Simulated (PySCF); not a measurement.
Gas-phase reaction: 5 SiH2F2 = SiF4 + i-Si4H10 + 3 F2

Computed with PySCF and rigid-rotor harmonic-oscillator thermochemistry at 1 bar. † marks an energy on the PBE0/def2-TZVP geometry and frequencies; other levels use their own. MP2 and CCSD(T) freeze the core. 6-31G* has spherical d functions here. All species are closed-shell singlets. B3LYP is the form with VWN-RPA correlation. MP2 isn't extrapolated to the basis-set limit. CCSD(T) isn't extrapolated to the basis-set limit.

```csv
level,"ΔH°(298 K), kJ"
B3LYP/6-31G*,___
BLYP/def2-TZVP†,___
CCSD(T)/def2-SVP†,2229
M06-2X/def2-TZVP†,___
MP2/def2-SVP†,___
LDA/def2-TZVP†,2270
ωB97M-V/def2-TZVP†,2380
ωB97X-V/def2-TZVP†,2347
```

Task: Complete the blanks.

Result: 
- B3LYP/6-31G*, ΔH°(298 K), kJ: 2243
- BLYP/def2-TZVP†, ΔH°(298 K), kJ: 2285
- M06-2X/def2-TZVP†, ΔH°(298 K), kJ: 2466
- MP2/def2-SVP†, ΔH°(298 K), kJ: 2352
